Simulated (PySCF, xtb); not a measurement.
C4H6N2, SMILES C/N=C(\C)C#N.

GFN2-xTB (xtb 6.7.1) at its own geometry gives an orbital gap of 2.61 eV and a dipole moment of 4.83 D.

Geometry: PBE0-D3(BJ)/def2-SVP. The geometry has at least one imaginary mode, so it is a saddle point at that level. The structure was generated by enumeration; whether it is a known compound was not checked.

Problem. What does PySCF with ωB97X/def2-TZVP give? (Estimate from the structure and the level; the computed values follow.)

Solution. gap 10.88 eV (levels -10.52 and 0.37 eV), dipole 5.13 D.
